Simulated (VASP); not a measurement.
# A VASP study of SiGeC2 (PW91): structure first, properties next, part 5 of 6

Aim: relax SiGeC2, then compute properties on the relaxed cell. The cell is invented: it takes the structure of COD entry 1011031, SiC (space group 216 there), with some of its atoms replaced by other elements, volume scaled by an estimate. It may not be a known or stable phase.

VASP 6.6.1; PW91; plane waves and PAW (Ge_d, Si, C); invented cell.

So far, gap on the k-mesh (eV): step 2 (rough relaxation of the start cell) 1.48; step 3 (relaxing cell and atoms (PW91)) 1.47; step 6 (total and projected DOS (PW91)) 1.47; step 7 (volume scan with PW91) 1.43; step 8 (volume scan with PW91 (run 2)) 1.45.

### Step 10. Volume scan with PW91 (run 4)

Contents of INCAR:

```
SYSTEM = SiGeC2
PREC = Accurate
ENCUT = 520
EDIFF = 1E-06
NELM = 100
ISMEAR = -1
SIGMA = 0.05
LREAL = .FALSE.
ALGO = Normal
GGA = 91
NBANDS = 19
LORBIT = 11
LWAVE = .FALSE.
LCHARG = .FALSE.
KPAR = 2
ISIF = 2
```

Contents of POSCAR:

```
SiGeC2
1.0
    1.5887017391      0.9172375434      5.1921673752
   -1.5887017391      0.9172375434      5.1921673752
    0.0000000000     -1.8344740522      5.1921673721
Ge Si C
1 1 2
Direct
    0.4996131483      0.4996131483      0.4996131484
    0.0004234910      0.0004234910      0.0004234910
    0.1214411159      0.1214411159      0.1214411160
    0.6285222446      0.6285222446      0.6285222446
```

Contents of KPOINTS:

```
Automatic mesh
0
Gamma
10 10 10
0 0 0
```

The projector-augmented-wave data sets are Ge_d, Si and C (PBE family, release 64).

Run with:

```console
$ mpirun -np 2 vasp_std
```

The log of the run:

```text
[... set-up lines as in an earlier step ...]
 entering main loop
       N       E                     dE             d eps       ncg     rms          rms(c)
DAV:   1     0.173429238340E+03    0.17343E+03   -0.12957E+04  5226   0.287E+03
DAV:   2    -0.749279898499E+01   -0.18092E+03   -0.17129E+03  4790   0.610E+02
DAV:   3    -0.305514020630E+02   -0.23059E+02   -0.22727E+02  5172   0.125E+02
DAV:   4    -0.313918793460E+02   -0.84048E+00   -0.83905E+00  6128   0.241E+01
[...]
DAV:  11    -0.279094226224E+02   -0.40867E-04   -0.11768E-04  5568   0.914E-02    0.152E-02
DAV:  12    -0.279094212383E+02    0.13841E-05   -0.12550E-05  6115   0.604E-02    0.772E-03
DAV:  13    -0.279094215192E+02   -0.28090E-06   -0.17254E-06  4179   0.147E-02
   1 F= -.27909422E+02 E0= -.27909422E+02  d E =-.545355E-08
```

Wall time 3.2 min (2 MPI ranks of AMD EPYC 7R43, shared host); peak memory 0.6 GiB; 6.4 min of CPU time.

OUTCAR, selected parts (step 10):

```text
  Total        0.0036995      0.0036995      0.0100709      0.0000000      0.0000000      0.0000000
  in kB        0.1305675      0.1305674      0.3554296      0.0000000      0.0000000      0.0000000
  external PRESSURE =       0.2055215 kB  Pullay stress =       0.0000000 kB

 POSITION                                       TOTAL-FORCE (eV/Angst)
 -----------------------------------------------------------------------------------
      0.00000      0.00000      7.78223         0.000000     -0.000000     -0.002821
      0.00000      0.00000      0.00660         0.000000      0.000000      0.000375
      0.00000      0.00000      1.89163         0.000000      0.000000      0.003901
      0.00000      0.00000      9.79018         0.000000     -0.000000     -0.001455
 -----------------------------------------------------------------------------------
    total drift:                                0.000000     -0.000007      0.000353

  FREE ENERGIE OF THE ION-ELECTRON SYSTEM (eV)
  ---------------------------------------------------
  free  energy   TOTEN  =       -27.9094215192 eV

  energy  without entropy=      -27.9094215137  energy(sigma->0) =      -27.90942152

[... 2 parts as in an earlier step ...]

[... 1 further part left out ...]
[key lines of the parts left out:]
E-fermi :   8.1018
```

The pressure falls from 4.06 to 0.02 GPa.

The run ends at a pressure of 0.02 GPa, with forces up to 0.0039 eV/Å.

### Step 11. Volume scan with PW91 (run 5)

INCAR is that of step 10.

Contents of POSCAR:

```
SiGeC2
1.0
    1.5992232493      0.9233121412      5.2265535917
   -1.5992232493      0.9233121412      5.2265535917
    0.0000000000     -1.8466232410      5.2265535886
Ge Si C
1 1 2
Direct
    0.4996131483      0.4996131483      0.4996131484
    0.0004234910      0.0004234910      0.0004234910
    0.1214411159      0.1214411159      0.1214411160
    0.6285222446      0.6285222446      0.6285222446
```

KPOINTS is that of step 10.

Run with:

```console
$ mpirun -np 2 vasp_std
```

The log of the run:

```text
[... set-up lines as in an earlier step ...]
 entering main loop
       N       E                     dE             d eps       ncg     rms          rms(c)
DAV:   1     0.176157963611E+03    0.17616E+03   -0.12949E+04  5099   0.284E+03
DAV:   2    -0.704396100029E+01   -0.18320E+03   -0.17427E+03  4852   0.600E+02
DAV:   3    -0.304496371720E+02   -0.23406E+02   -0.23139E+02  5199   0.126E+02
DAV:   4    -0.312723292418E+02   -0.82269E+00   -0.82131E+00  6140   0.239E+01
[...]
DAV:  11    -0.278991678160E+02   -0.40848E-04   -0.11601E-04  5604   0.912E-02    0.143E-02
DAV:  12    -0.278991667275E+02    0.10885E-05   -0.11987E-05  6056   0.575E-02    0.724E-03
DAV:  13    -0.278991669847E+02   -0.25724E-06   -0.15062E-06  3942   0.134E-02
   1 F= -.27899167E+02 E0= -.27899167E+02  d E =-.494901E-08
```

The job ended after 3.2 min (2 MPI ranks; peak memory 0.57 GiB; 6.4 min of CPU time).

From OUTCAR (step 11):

```text
  Total       -1.0505825     -1.0505821     -1.0421908      0.0000000     -0.0000001      0.0000000
  in kB      -36.3510213    -36.3510071    -36.0606606      0.0000000     -0.0000024      0.0000000
  external PRESSURE =     -36.2542297 kB  Pullay stress =       0.0000000 kB

 POSITION                                       TOTAL-FORCE (eV/Angst)
 -----------------------------------------------------------------------------------
      0.00000      0.00000      7.83376         0.000000     -0.000000     -0.029623
      0.00000      0.00000      0.00664         0.000000      0.000000      0.027885
      0.00000      0.00000      1.90416         0.000000     -0.000000     -0.005324
      0.00000      0.00000      9.85502         0.000000      0.000000      0.007062
 -----------------------------------------------------------------------------------
    total drift:                                0.000000     -0.000007     -0.000340

  FREE ENERGIE OF THE ION-ELECTRON SYSTEM (eV)
  ---------------------------------------------------
  free  energy   TOTEN  =       -27.8991669847 eV

  energy  without entropy=      -27.8991669798  energy(sigma->0) =      -27.89916698

[... 1 part as in an earlier step ...]

[... 2 further parts left out ...]
[key lines of the parts left out:]
E-fermi :   7.8848
```

The pressure falls from 0.02 to -3.63 GPa.

The run ends at a pressure of -3.63 GPa, with forces up to 0.030 eV/Å.

### Step 12. Volume scan with PW91 (run 6)

INCAR is that of step 11.

Contents of POSCAR:

```
SiGeC2
1.0
    1.6096081068      0.9293078426      5.2604932024
   -1.6096081068      0.9293078426      5.2604932024
    0.0000000000     -1.8586146371      5.2604931993
Ge Si C
1 1 2
Direct
    0.4996131483      0.4996131483      0.4996131484
    0.0004234910      0.0004234910      0.0004234910
    0.1214411159      0.1214411159      0.1214411160
    0.6285222446      0.6285222446      0.6285222446
```

KPOINTS is that of step 11.

Run with:

```console
$ mpirun -np 2 vasp_std
```

The log of the run:

```text
[... set-up lines as in an earlier step ...]
 entering main loop
       N       E                     dE             d eps       ncg     rms          rms(c)
DAV:   1     0.173219083757E+03    0.17322E+03   -0.12839E+04  5108   0.280E+03
DAV:   2    -0.726814982669E+01   -0.18049E+03   -0.17127E+03  4822   0.587E+02
DAV:   3    -0.303119943427E+02   -0.23044E+02   -0.22791E+02  5286   0.125E+02
DAV:   4    -0.311374304463E+02   -0.82544E+00   -0.82394E+00  6047   0.238E+01
[...]
DAV:  11    -0.278692788668E+02   -0.42453E-04   -0.11714E-04  5507   0.900E-02    0.136E-02
DAV:  12    -0.278692778607E+02    0.10061E-05   -0.11507E-05  6032   0.548E-02    0.697E-03
DAV:  13    -0.278692781136E+02   -0.25288E-06   -0.14248E-06  3838   0.127E-02
   1 F= -.27869278E+02 E0= -.27869278E+02  d E =-.453217E-08
```

It took 3.1 min on 2 MPI ranks; peak memory 0.55 GiB.

Parts of OUTCAR (step 12):

```text
  Total       -2.0401015     -2.0401007     -2.0295614      0.0000000     -0.0000001      0.0000000
  in kB      -69.2317077    -69.2316808    -68.8740249      0.0000000     -0.0000047      0.0000000
  external PRESSURE =     -69.1124711 kB  Pullay stress =       0.0000000 kB

 POSITION                                       TOTAL-FORCE (eV/Angst)
 -----------------------------------------------------------------------------------
      0.00000      0.00000      7.88463         0.000000     -0.000000     -0.054512
      0.00000      0.00000      0.00668         0.000000      0.000000      0.053699
      0.00000      0.00000      1.91652         0.000000     -0.000000     -0.014616
      0.00000      0.00000      9.91901         0.000000      0.000000      0.015429
 -----------------------------------------------------------------------------------
    total drift:                                0.000000     -0.000007     -0.000627

  FREE ENERGIE OF THE ION-ELECTRON SYSTEM (eV)
  ---------------------------------------------------
  free  energy   TOTEN  =       -27.8692781136 eV

  energy  without entropy=      -27.8692781090  energy(sigma->0) =      -27.86927811

[... 1 part as in an earlier step ...]

[... 2 further parts left out ...]
[key lines of the parts left out:]
E-fermi :   7.6758
```

The pressure falls from -3.63 to -6.91 GPa.

The run ends at a pressure of -6.91 GPa, with forces up to 0.055 eV/Å.

### Step 13. Volume scan with PW91 (run 7)

A prediction first. A parabola through the 6 pressures of evenly scaled cells so far, P = 0.01 -192.5 t +413 t² GPa with t = ln(V/V₁) and V₁ the volume at scale 1, gives -9.80 GPa at t = +0.0583.

INCAR is that of step 12.

Contents of POSCAR:

```
SiGeC2
1.0
    1.6198606642      0.9352271605      5.2940004319
   -1.6198606642      0.9352271605      5.2940004319
    0.0000000000     -1.8704532660      5.2940004288
Ge Si C
1 1 2
Direct
    0.4996131483      0.4996131483      0.4996131484
    0.0004234910      0.0004234910      0.0004234910
    0.1214411159      0.1214411159      0.1214411160
    0.6285222446      0.6285222446      0.6285222446
```

KPOINTS is that of step 12.

Run with:

```console
$ mpirun -np 2 vasp_std
```

The log of the run:

```text
[... set-up lines as in an earlier step ...]
 entering main loop
       N       E                     dE             d eps       ncg     rms          rms(c)
DAV:   1     0.175071883499E+03    0.17507E+03   -0.12950E+04  5148   0.280E+03
DAV:   2    -0.667170997223E+01   -0.18174E+03   -0.17188E+03  4768   0.597E+02
DAV:   3    -0.301585338446E+02   -0.23487E+02   -0.23097E+02  5309   0.125E+02
DAV:   4    -0.309914820948E+02   -0.83295E+00   -0.83148E+00  6098   0.239E+01
[...]
DAV:  11    -0.278216994091E+02   -0.43424E-04   -0.12115E-04  5524   0.913E-02    0.127E-02
DAV:  12    -0.278216986354E+02    0.77369E-06   -0.11524E-05  6067   0.521E-02    0.663E-03
DAV:  13    -0.278216989022E+02   -0.26682E-06   -0.13272E-06  3765   0.120E-02
   1 F= -.27821699E+02 E0= -.27821699E+02  d E =-.419296E-08
```

The job ended after 3 min (2 MPI ranks; peak memory 0.6 GiB; 5.9 min of CPU time).

From OUTCAR (step 13):

```text
  Total       -2.9680750     -2.9680739     -2.9555203      0.0000000     -0.0000002      0.0000000
  in kB      -98.8224529    -98.8224145    -98.4044413      0.0000000     -0.0000066      0.0000000
  external PRESSURE =     -98.6831029 kB  Pullay stress =       0.0000000 kB

 POSITION                                       TOTAL-FORCE (eV/Angst)
 -----------------------------------------------------------------------------------
      0.00000      0.00000      7.93486         0.000000     -0.000000     -0.077524
      0.00000      0.00000      0.00673         0.000000      0.000000      0.077914
      0.00000      0.00000      1.92873         0.000000     -0.000000     -0.024001
      0.00000      0.00000      9.98219         0.000000      0.000000      0.023611
 -----------------------------------------------------------------------------------
    total drift:                                0.000000     -0.000006     -0.000525

  FREE ENERGIE OF THE ION-ELECTRON SYSTEM (eV)
  ---------------------------------------------------
  free  energy   TOTEN  =       -27.8216989022 eV

  energy  without entropy=      -27.8216988980  energy(sigma->0) =      -27.82169890

[... 1 part as in an earlier step ...]

[... 2 further parts left out ...]
[key lines of the parts left out:]
E-fermi :   7.4726
```

The pressure falls from -6.91 to -9.87 GPa. The parabola predicted -9.80 GPa, +0.07 GPa off.

### Step 14. The series together

Times are for 2 MPI ranks of AMD EPYC 7R43, shared host. The runs compared:

```csv
no.,volume scale,energy above the lowest point (meV/atom),pressure (GPa),gap on the k-mesh (eV),time,memory (GiB)
1,0.94,27.42,13.51,1.434,2.7 min,0.51
2,0.96,11.81,8.548,1.449,2.8 min,0.52
3,0.98,2.88,4.064,1.462,3 min,0.59
4,1,0,0.02055,1.475,3.2 min,0.6
5,1.02,2.56,-3.625,1.486,3.2 min,0.57
6,1.04,10.04,-6.911,1.496,3.1 min,0.55
7,1.06,21.93,-9.868,1.505,3 min,0.6
```

### Step 15. Fit for PW91

This step: Birch-Murnaghan fit, PW91; plane waves and PAW; invented cell (VASP 6.6.1).

Derived from the runs above.

This step gave:

| Item | Value |
| --- | --- |
| pressure derivative of the bulk modulus | 4.173 |
| r.m.s. error of the fit | 1.96e-6 eV/atom |
| minimum inside the sampled range | yes |
| bulk modulus | 191.7 GPa |
| equilibrium volume of the fit | 11.35 Å³/atom |

Energy above the fitted minimum against volume:

```csv
volume (Å³/atom),energy above the fitted minimum (eV/atom)
10.668,0.0274
10.895,0.0118
11.122,0.00288
11.349,-1.8e-6
11.576,0.00256
11.803,0.0100
12.030,0.0219
```

The fitted volume lies +0.02 % from the relaxed one. The atoms bear forces along the scan, since they were held; freeing them would lower the modulus.

[end of part 5 of 6]

[Lines on the potential files, build, host, timing and source positions are cut from VASP's logs without a mark.]

[Logs are printed without paths, hosts, clocks, repeated set-up lines and the standing remarks that a program may print on its own settings, such as how far it seeks lower states.]

[Hosts, paths, dates, database ids (printed as entryN), source tags and the programs' standing remarks are cut or masked in the printed files.]

[A measured line is paired with the nearest computed mode of its activity, which favours agreement.]

[In band tables of VASP the shares of atoms and orbitals are scaled to a sum of 1 inside the atoms' spheres.]
